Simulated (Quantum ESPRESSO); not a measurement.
# Complex bands of KMgBr3 (cubic perovskite type) under compression and tension, part 2 of 4

How does squeezing or stretching KMgBr3 (cubic perovskite type) change its quality as a tunnel barrier?

Quantum ESPRESSO 7.5; plane-wave DFT, PBE, GBRV ultrasoft pseudopotentials.

So far: The structure; Ground state, a = 5.036 Å.

The structure was built from a prototype and need not be the compound's stable phase.

## Step 3: Complex band structure, a = 5.036 Å

Level of this step: complex band structure by pwcond; plane-wave DFT, PBE, GBRV ultrasoft pseudopotentials (Quantum ESPRESSO).

ikind = 0 solves one period of the crystal for all kz, real and complex, at each energy and k across. ewind and epsproj trim the two-dimensional plane-wave basis; nz1 sets the subslabs.

a0.cbs.in reads:

```
&inputcond
  outdir = './out'
  prefixl = 'a0.scf'
  band_file = 'a0.cbs'
  ikind = 0
  ewind = 4.0
  epsproj = 1e-05
  nz1 = 7
  energy0 = 5.98
  denergy = -0.23
/
3
  0.00000000 0.00000000 1.00000000
  0.50000000 0.00000000 1.00000000
  0.50000000 0.50000000 1.00000000
31
```

The run is started by

```bash
OMP_NUM_THREADS=1 mpirun -n 4 pwcond.x -in a0.cbs.in > a0.cbs.out
```

Log:

```text
[banner, memory and clock lines left out]
Program PWCOND v.7.5 starts

          URL

     ./out/a0.scf.save/

     IMPORTANT: XC functional enforced from input :
     Exchange-correlation= PBE
                           (   1   4   3   4   0   0   0)
     Any further DFT definition will be discarded
     Please, verify this is what you really want

     Reading collected, re-writing distributed wavefunctions

===== INPUT FILE containing the left lead =====

     GEOMETRY:

     lattice parameter (alat)  =       9.5167  a.u.
     the volume                =     861.8938 (a.u.)^3
     the cross section         =      90.5668 (a.u.)^2
     l of the unit cell        =       1.0000 (alat)
     number of atoms/cell      =            5
     number of atomic types    =            3

     crystal axes: (cart. coord. in units of alat)
               a(1) = (  1.0000  0.0000  0.0000 )
               a(2) = (  0.0000  1.0000  0.0000 )
               a(3) = (  0.0000  0.0000  1.0000 )

   Cartesian axes

     site n.     atom                  positions (alat units)
          1        K      tau(  1)=(  0.0000  0.0000  1.0000  )
          2        Br     tau(  2)=(  0.5000  0.5000  1.0000  )
          3        Mg     tau(  3)=(  0.5000  0.5000  0.5000  )
          4        Br     tau(  4)=(  0.5000  0.0000  0.5000  )
          5        Br     tau(  5)=(  0.0000  0.5000  0.5000  )

     nr1s                      =           40
     nr2s                      =           40
     nr3s                      =           40
     nr1sx                     =           40
     nr2sx                     =           40
     nr3sx                     =           40
     nr1                       =           45
     nr2                       =           45
     nr3                       =           45
     nr1x                      =           45
     nr2x                      =           45
     nr3x                      =           45

 _______________________________
  Radii of nonlocal spheres:

     type       ibeta     ang. mom.          radius (alat units)
       K          1         0                    0.2128
       K          2         0                    0.2128
       K          3         1                    0.2128
       K          4         1                    0.2128
       K          5         2                    0.2128
       K          6         2                    0.2128
       Br         1         0                    0.2114
       Br         2         0                    0.2114
       Br         3         1                    0.2114
       Br         4         1                    0.2114
       Br         5         2                    0.2114
       Br         6         2                    0.2114
       Mg         1         0                    0.1591
       Mg         2         0                    0.1591
       Mg         3         0                    0.1591
       Mg         4         1                    0.1591
       Mg         5         1                    0.1591
       Mg         6         2                    0.1591
       Mg         7         2                    0.1591
----- General information -----

----- Complex band structure calculation -----

     nrx                       =           40
     nry                       =           40
     nz1                       =            7

     energy0               =         6.0E+00
     denergy               =        -2.3E-01
     nenergy               =         31
     ecut2d                =         4.0E+01
     ewind                 =         4.0E+00
     epsproj               =         1.0E-05

     number of k_|| points=    3
                       cryst. coord.
        k(    1) = (   0.0000000   0.0000000), wk =   0.3333333
        k(    2) = (   0.5000000   0.0000000), wk =   0.3333333
        k(    3) = (   0.5000000   0.5000000), wk =   0.3333333
----- Information about left lead -----

     nocros                   =           36
     noins                    =           55
     norb                     =          127
     norbf                    =          127
     nrz                      =           40

      iorb      type   ibeta   ang. mom.   m       position (alat)
        1        1       1        0        1   taunew(   1)=(  0.0000  0.0000  0.0000)
        2        1       2        0        1   taunew(   2)=(  0.0000  0.0000  0.0000)
        3        1       3        1        1   taunew(   3)=(  0.0000  0.0000  0.0000)
        4        1       3        1        2   taunew(   4)=(  0.0000  0.0000  0.0000)
        5        1       3        1        3   taunew(   5)=(  0.0000  0.0000  0.0000)
        6        1       4        1        1   taunew(   6)=(  0.0000  0.0000  0.0000)
        7        1       4        1        2   taunew(   7)=(  0.0000  0.0000  0.0000)
        8        1       4        1        3   taunew(   8)=(  0.0000  0.0000  0.0000)
        9        1       5        2        1   taunew(   9)=(  0.0000  0.0000  0.0000)
       10        1       5        2        2   taunew(  10)=(  0.0000  0.0000  0.0000)
       11        1       5        2        3   taunew(  11)=(  0.0000  0.0000  0.0000)
       12        1       5        2        4   taunew(  12)=(  0.0000  0.0000  0.0000)
       13        1       5        2        5   taunew(  13)=(  0.0000  0.0000  0.0000)
       14        1       6        2        1   taunew(  14)=(  0.0000  0.0000  0.0000)
       15        1       6        2        2   taunew(  15)=(  0.0000  0.0000  0.0000)
       16        1       6        2        3   taunew(  16)=(  0.0000  0.0000  0.0000)
       17        1       6        2        4   taunew(  17)=(  0.0000  0.0000  0.0000)
       18        1       6        2        5   taunew(  18)=(  0.0000  0.0000  0.0000)
       19        2       1        0        1   taunew(  19)=(  0.5000  0.5000  0.0000)
       20        2       2        0        1   taunew(  20)=(  0.5000  0.5000  0.0000)
       21        2       3        1        1   taunew(  21)=(  0.5000  0.5000  0.0000)
       22        2       3        1        2   taunew(  22)=(  0.5000  0.5000  0.0000)
       23        2       3        1        3   taunew(  23)=(  0.5000  0.5000  0.0000)
       24        2       4        1        1   taunew(  24)=(  0.5000  0.5000  0.0000)
       25        2       4        1        2   taunew(  25)=(  0.5000  0.5000  0.0000)
       26        2       4        1        3   taunew(  26)=(  0.5000  0.5000  0.0000)
       27        2       5        2        1   taunew(  27)=(  0.5000  0.5000  0.0000)
       28        2       5        2        2   taunew(  28)=(  0.5000  0.5000  0.0000)
       29        2       5        2        3   taunew(  29)=(  0.5000  0.5000  0.0000)
[...]
59        2       3        1        2   taunew(  59)=(  0.5000  0.0000  0.5000)
       60        2       3        1        3   taunew(  60)=(  0.5000  0.0000  0.5000)
       61        2       4        1        1   taunew(  61)=(  0.5000  0.0000  0.5000)
       62        2       4        1        2   taunew(  62)=(  0.5000  0.0000  0.5000)
       63        2       4        1        3   taunew(  63)=(  0.5000  0.0000  0.5000)
       64        2       5        2        1   taunew(  64)=(  0.5000  0.0000  0.5000)
       65        2       5        2        2   taunew(  65)=(  0.5000  0.0000  0.5000)
       66        2       5        2        3   taunew(  66)=(  0.5000  0.0000  0.5000)
       67        2       5        2        4   taunew(  67)=(  0.5000  0.0000  0.5000)
       68        2       5        2        5   taunew(  68)=(  0.5000  0.0000  0.5000)
       69        2       6        2        1   taunew(  69)=(  0.5000  0.0000  0.5000)
       70        2       6        2        2   taunew(  70)=(  0.5000  0.0000  0.5000)
       71        2       6        2        3   taunew(  71)=(  0.5000  0.0000  0.5000)
       72        2       6        2        4   taunew(  72)=(  0.5000  0.0000  0.5000)
       73        2       6        2        5   taunew(  73)=(  0.5000  0.0000  0.5000)
       74        2       1        0        1   taunew(  74)=(  0.0000  0.5000  0.5000)
       75        2       2        0        1   taunew(  75)=(  0.0000  0.5000  0.5000)
       76        2       3        1        1   taunew(  76)=(  0.0000  0.5000  0.5000)
       77        2       3        1        2   taunew(  77)=(  0.0000  0.5000  0.5000)
       78        2       3        1        3   taunew(  78)=(  0.0000  0.5000  0.5000)
       79        2       4        1        1   taunew(  79)=(  0.0000  0.5000  0.5000)
       80        2       4        1        2   taunew(  80)=(  0.0000  0.5000  0.5000)
       81        2       4        1        3   taunew(  81)=(  0.0000  0.5000  0.5000)
       82        2       5        2        1   taunew(  82)=(  0.0000  0.5000  0.5000)
       83        2       5        2        2   taunew(  83)=(  0.0000  0.5000  0.5000)
       84        2       5        2        3   taunew(  84)=(  0.0000  0.5000  0.5000)
       85        2       5        2        4   taunew(  85)=(  0.0000  0.5000  0.5000)
       86        2       5        2        5   taunew(  86)=(  0.0000  0.5000  0.5000)
       87        2       6        2        1   taunew(  87)=(  0.0000  0.5000  0.5000)
       88        2       6        2        2   taunew(  88)=(  0.0000  0.5000  0.5000)
       89        2       6        2        3   taunew(  89)=(  0.0000  0.5000  0.5000)
       90        2       6        2        4   taunew(  90)=(  0.0000  0.5000  0.5000)
       91        2       6        2        5   taunew(  91)=(  0.0000  0.5000  0.5000)
       92        1       1        0        1   taunew(  92)=(  0.0000  0.0000  1.0000)
       93        1       2        0        1   taunew(  93)=(  0.0000  0.0000  1.0000)
       94        1       3        1        1   taunew(  94)=(  0.0000  0.0000  1.0000)
       95        1       3        1        2   taunew(  95)=(  0.0000  0.0000  1.0000)
       96        1       3        1        3   taunew(  96)=(  0.0000  0.0000  1.0000)
       97        1       4        1        1   taunew(  97)=(  0.0000  0.0000  1.0000)
       98        1       4        1        2   taunew(  98)=(  0.0000  0.0000  1.0000)
       99        1       4        1        3   taunew(  99)=(  0.0000  0.0000  1.0000)
      100        1       5        2        1   taunew( 100)=(  0.0000  0.0000  1.0000)
      101        1       5        2        2   taunew( 101)=(  0.0000  0.0000  1.0000)
      102        1       5        2        3   taunew( 102)=(  0.0000  0.0000  1.0000)
      103        1       5        2        4   taunew( 103)=(  0.0000  0.0000  1.0000)
      104        1       5        2        5   taunew( 104)=(  0.0000  0.0000  1.0000)
      105        1       6        2        1   taunew( 105)=(  0.0000  0.0000  1.0000)
      106        1       6        2        2   taunew( 106)=(  0.0000  0.0000  1.0000)
      107        1       6        2        3   taunew( 107)=(  0.0000  0.0000  1.0000)
      108        1       6        2        4   taunew( 108)=(  0.0000  0.0000  1.0000)
      109        1       6        2        5   taunew( 109)=(  0.0000  0.0000  1.0000)
      110        2       1        0        1   taunew( 110)=(  0.5000  0.5000  1.0000)
      111        2       2        0        1   taunew( 111)=(  0.5000  0.5000  1.0000)
      112        2       3        1        1   taunew( 112)=(  0.5000  0.5000  1.0000)
      113        2       3        1        2   taunew( 113)=(  0.5000  0.5000  1.0000)
      114        2       3        1        3   taunew( 114)=(  0.5000  0.5000  1.0000)
      115        2       4        1        1   taunew( 115)=(  0.5000  0.5000  1.0000)
      116        2       4        1        2   taunew( 116)=(  0.5000  0.5000  1.0000)
      117        2       4        1        3   taunew( 117)=(  0.5000  0.5000  1.0000)
      118        2       5        2        1   taunew( 118)=(  0.5000  0.5000  1.0000)
      119        2       5        2        2   taunew( 119)=(  0.5000  0.5000  1.0000)
      120        2       5        2        3   taunew( 120)=(  0.5000  0.5000  1.0000)
      121        2       5        2        4   taunew( 121)=(  0.5000  0.5000  1.0000)
      122        2       5        2        5   taunew( 122)=(  0.5000  0.5000  1.0000)
      123        2       6        2        1   taunew( 123)=(  0.5000  0.5000  1.0000)
      124        2       6        2        2   taunew( 124)=(  0.5000  0.5000  1.0000)
      125        2       6        2        3   taunew( 125)=(  0.5000  0.5000  1.0000)
      126        2       6        2        4   taunew( 126)=(  0.5000  0.5000  1.0000)
      127        2       6        2        5   taunew( 127)=(  0.5000  0.5000  1.0000)
 ngper, shell number =          293          41
 ngper, n2d =          293         210
---  E-Ef =    5.9800000  k =    0.0000000   0.0000000
---  ie =          1  ik =          1
 Nchannels of the left tip =            3
 Right moving states:
   k1(2pi/a)   k2(2pi/a)   E-Ef (eV)
   0.0895855  -0.0000000   5.9800000
   0.1222719  -0.0000000   5.9800000
   0.3464834  -0.0000000   5.9800000
 Left moving states:
   k1(2pi/a)   k2(2pi/a)   E-Ef (eV)
  -0.0895856  -0.0000000   5.9800000
  -0.1222720  -0.0000000   5.9800000
  -0.3464833   0.0000000   5.9800000

---  E-Ef =    5.7500000  k =    0.0000000   0.0000000
---  ie =          2  ik =          1
 Nchannels of the left tip =            2
 Right moving states:
   k1(2pi/a)   k2(2pi/a)   E-Ef (eV)
   0.3069494   0.0000000   5.7500000
   0.4778613  -0.0000000   5.7500000
 Left moving states:
   k1(2pi/a)   k2(2pi/a)   E-Ef (eV)
  -0.3069492   0.0000000   5.7500000
  -0.4778614   0.0000000   5.7500000
[... further energies and points left out ...]
---  E-Ef =   -0.6900000  k =    0.5000000   0.5000000
---  ie =         30  ik =          3
 Nchannels of the left tip =            2
 Right moving states:
   k1(2pi/a)   k2(2pi/a)   E-Ef (eV)
   0.2224082  -0.0000000  -0.6900000
   0.2224082  -0.0000000  -0.6900000
 Left moving states:
   k1(2pi/a)   k2(2pi/a)   E-Ef (eV)
  -0.2224081  -0.0000000  -0.6900000
  -0.2224081  -0.0000000  -0.6900000

---  E-Ef =   -0.9200000  k =    0.5000000   0.5000000
---  ie =         31  ik =          3
 Nchannels of the left tip =            2
 Right moving states:
   k1(2pi/a)   k2(2pi/a)   E-Ef (eV)
   0.1699700  -0.0000000  -0.9200000
   0.1699700  -0.0000000  -0.9200000
 Left moving states:
   k1(2pi/a)   k2(2pi/a)   E-Ef (eV)
  -0.1699700  -0.0000000  -0.9200000
  -0.1699700  -0.0000000  -0.9200000

Note: The following floating-point exceptions are signalling: IEEE_UNDERFLOW_FLAG IEEE_DENORMAL
Note: The following floating-point exceptions are signalling: IEEE_UNDERFLOW_FLAG IEEE_DENORMAL
Note: The following floating-point exceptions are signalling: IEEE_UNDERFLOW_FLAG IEEE_DENORMAL
Note: The following floating-point exceptions are signalling: IEEE_UNDERFLOW_FLAG IEEE_DENORMAL
```

Run time: 3.7 min. Hardware: 4 MPI ranks of Intel Xeon 6975P-C (Granite Rapids), shared host; peak memory 0.46 GiB.

Numbers from this step:

| Property | Result |
| --- | --- |
| peak of the smallest κ at the zone centre | 0.28 Å⁻¹ |
| energy of the peak at the zone centre | 1.38 eV |
| peak of the smallest κ at (1/2, 0) | 0.49 Å⁻¹ |
| peak of the smallest κ at (1/2, 1/2) | 0.409 Å⁻¹ |

K across = (0, 0) in the cell's reciprocal vectors; values within 0.0025 1/Å of each other count once, columns are sorted by size at each energy, a dash where no further value was kept. Im kz of the slowest decaying states against energy, zero at the highest filled level of the SCF mesh:

| energy (eV) | decay 1 (Å⁻¹) | decay 2 (Å⁻¹) | decay 3 (Å⁻¹) |
| --- | --- | --- | --- |
| -0.92 | 0.219 | 0.263 | 0.384 |
| -0.69 | 0.324 | 0.507 | 0.621 |
| -0.23 | 0.163 | 0.279 | 0.42 |
| 0.00 | 0.203 | 0.332 | 0.447 |
| 0.46 | 0.25 | 0.395 | 0.48 |
| 0.69 | 0.264 | 0.415 | 0.49 |
| 1.15 | 0.278 | 0.442 | 0.5 |
| 1.38 | 0.28 | 0.451 | 0.495 |
| 1.61 | 0.278 | 0.456 | 0.476 |
| 2.07 | 0.263 | 0.435 | 0.461 |
| 2.30 | 0.248 | 0.413 | 0.461 |
| 2.76 | 0.199 | 0.365 | 0.454 |
| 2.99 | 0.157 | 0.34 | 0.448 |
| 3.45 | 0.285 | 0.432 | 0.437 |
| 3.68 | 0.253 | 0.421 | 0.617 |
| 3.91 | 0.216 | 0.404 | 0.408 |
| 4.37 | 0.097 | 0.363 | 0.377 |
| 4.60 | 0.338 | 0.358 | 0.477 |
| 5.06 | 0.277 | 0.311 | 0.384 |
| 5.29 | 0.237 | 0.281 | 0.326 |
| 5.75 | 0.109 | 0.146 | 0.202 |
| 5.98 | 0.063 | 0.142 | 0.257 |

K across = (1/2, 0) in the cell's reciprocal vectors; values within 0.0025 1/Å of each other count once, columns are sorted by size at each energy, a dash where no further value was kept. The Im kz of the slowest decaying states by energy, zero at the highest filled level of the SCF mesh:

| energy (eV) | decay 1 (Å⁻¹) | decay 2 (Å⁻¹) | decay 3 (Å⁻¹) |
| --- | --- | --- | --- |
| -0.92 | 0.432 | 0.608 | 0.728 |
| -0.69 | 0.146 | 0.198 | 0.455 |
| -0.23 | 0.303 | 0.381 | 0.503 |
| 0.00 | 0.077 | 0.346 | 0.424 |
| 0.46 | 0.285 | 0.405 | 0.476 |
| 0.69 | 0.339 | 0.426 | 0.492 |
| 1.15 | 0.42 | 0.457 | 0.512 |
| 1.38 | 0.452 | 0.467 | 0.518 |
| 1.61 | 0.476 | 0.48 | 0.521 |
| 2.07 | 0.486 | 0.521 | 0.529 |
| 2.30 | 0.489 | 0.519 | 0.553 |
| 2.76 | 0.489 | 0.509 | 0.611 |
| 2.99 | 0.487 | 0.502 | 0.609 |
| 3.45 | 0.479 | 0.483 | 0.6 |
| 3.68 | 0.471 | 0.593 | 0.661 |
| 3.91 | 0.458 | 0.465 | 0.584 |
| 4.37 | 0.426 | 0.447 | 0.561 |
| 4.60 | 0.406 | 0.435 | 0.53 |
| 5.06 | 0.354 | 0.407 | 0.424 |
| 5.29 | 0.31 | 0.371 | 0.391 |
| 5.75 | 0.083 | 0.286 | 0.351 |
| 5.98 | 0.241 | 0.311 | 0.328 |

K across = (1/2, 1/2) in the cell's reciprocal vectors; values within 0.0025 1/Å of each other count once, columns are sorted by size at each energy, a dash where no further value was kept. The Im kz of the slowest decaying states by energy, zero at the highest filled level of the SCF mesh:

| energy (eV) | decay 1 (Å⁻¹) | decay 2 (Å⁻¹) | decay 3 (Å⁻¹) |
| --- | --- | --- | --- |
| -0.92 | 0.189 | 0.623 | 0.805 |
| -0.69 | 0.237 | 0.63 | 0.888 |
| -0.46 | 0.273 | 0.634 | 0.827 |
| -0.23 | 0.302 | 0.636 | 0.665 |
| 0.00 | 0.014 | 0.059 | 0.326 |
| 0.23 | 0.18 | 0.345 | 0.634 |
| 0.46 | 0.247 | 0.361 | 0.631 |
| 0.69 | 0.294 | 0.374 | 0.626 |
| 0.92 | 0.33 | 0.385 | 0.62 |
| 1.15 | 0.359 | 0.394 | 0.612 |
| 1.38 | 0.382 | 0.4 | 0.603 |
| 1.61 | 0.4 | 0.405 | 0.593 |
| 1.84 | 0.408 | 0.415 | 0.581 |
| 2.07 | 0.409 | 0.426 | 0.568 |
| 2.30 | 0.409 | 0.433 | 0.554 |
| 2.53 | 0.407 | 0.438 | 0.537 |
| 2.76 | 0.403 | 0.441 | 0.52 |
| 2.99 | 0.398 | 0.44 | 0.5 |
| 3.22 | 0.391 | 0.437 | 0.479 |
| 3.45 | 0.382 | 0.432 | 0.455 |
| 3.68 | 0.371 | 0.423 | 0.429 |
| 3.91 | 0.359 | 0.4 | 0.412 |
| 4.14 | 0.344 | 0.367 | 0.398 |
| 4.37 | 0.327 | 0.38 | 0.776 |
| 4.60 | 0.285 | 0.307 | 0.359 |
| 4.83 | 0.231 | 0.283 | 0.333 |
| 5.06 | 0.155 | 0.255 | 0.302 |
| 5.29 | 0.221 | 0.263 | 0.67 |
| 5.52 | 0.177 | 0.211 | 0.641 |
| 5.75 | 0.112 | 0.135 | 0.611 |
| 5.98 | 0.579 | 0.592 | 0.725 |

## Step 4: Ground state, a = 5.197 Å

a1.scf.in reads:

```
&control
  prefix = 'a1.scf'
  outdir = './out'
  pseudo_dir = './pseudo'
  calculation = 'scf'
  tprnfor = .true.
/
&system
  ibrav = 0
  nat = 5
  ntyp = 3
  ecutwfc = 40
  ecutrho = 200
  occupations = 'fixed'
  nbnd = 24
/
&electrons
  conv_thr = 1e-09
  mixing_beta = 0.6
  electron_maxstep = 120
/
ATOMIC_SPECIES
  K   39.0983  k_pbe_v1.4.uspp.F.UPF
  Br  79.9040  br_pbe_v1.4.uspp.F.UPF
  Mg  24.3050  mg_pbe_v1.4.uspp.F.UPF
CELL_PARAMETERS angstrom
  5.19700000000000 0.00000000000000 0.00000000000000
  0.00000000000000 5.19700000000000 0.00000000000000
  0.00000000000000 0.00000000000000 5.19700000000000
ATOMIC_POSITIONS crystal
  K   0.000000000000 0.000000000000 0.000000000000
  Br  0.500000000000 0.500000000000 0.000000000000
  Mg  0.500000000000 0.500000000000 0.500000000000
  Br  0.500000000000 0.000000000000 0.500000000000
  Br  0.000000000000 0.500000000000 0.500000000000
K_POINTS automatic
  6 6 6 0 0 0
```

The run is started by

```bash
OMP_NUM_THREADS=1 mpirun -n 4 pw.x -nk 4 -in a1.scf.in > a1.scf.out
```

Log:

```text
[banner, memory and clock lines left out]
Program PWSCF v.7.5 starts
[...]
Message from routine setup:
[...]
number of electrons       =        40.00
     number of Kohn-Sham states=           24
     kinetic-energy cutoff     =      40.0000  Ry
     charge density cutoff     =     200.0000  Ry
[...]
number of k points=    20
[...]
Dense  grid:    45145 G-vectors     FFT dimensions: (  45,  45,  45)
[...]
Starting wfcs are   25 randomized atomic wfcs
[...]
estimated scf accuracy    <       0.20015140 Ry
[...]
estimated scf accuracy    <       0.00758308 Ry
[...]
estimated scf accuracy    <       0.00108926 Ry
[...]
estimated scf accuracy    <       0.00009739 Ry
[...]
estimated scf accuracy    <       0.00000784 Ry
[...]
estimated scf accuracy    <       0.00000045 Ry
[...]
estimated scf accuracy    <       0.00000002 Ry
[...]
estimated scf accuracy    <       0.00000001 Ry
[...]
highest occupied, lowest unoccupied level (ev):     3.1933    6.1906
!    total energy              =    -323.41655431 Ry
     estimated scf accuracy    <          4.2E-10 Ry
[...]
one-electron contribution =    -149.76428541 Ry
     hartree contribution      =      84.43448854 Ry
     xc contribution           =    -104.66629068 Ry
     ewald contribution        =    -153.42046676 Ry
     convergence has been achieved in   9 iterations
[...]
Total force =     0.000000     Total SCF correction =     0.000000
[...]
```

Run time: 8.4 s. Hardware: 4 MPI ranks; peak memory 0.6 GiB; 32 s of CPU time.

Numbers from this step:

```
free energy                          : -4400.3064 eV
valence top, on the run's zero       : 3.193 eV
conduction bottom, on the run's zero : 6.191 eV
gap by band count                    : 2.997 eV
```

(Continued in part 3 of 4.)

[Logs are printed without paths, hosts, clocks, repeated set-up lines and the standing remarks that a program may print on its own settings, such as how far it seeks lower states.]

[Hosts, paths, dates, database ids (printed as entryN), source tags and the programs' standing remarks are cut or masked in the printed files.]

[Maps of the electrostatic potential energy from the unnamed code leave out the sawtooth potential of an applied field or a dipole correction, so their vacuum need not be flat; planar profiles and work functions include it.]
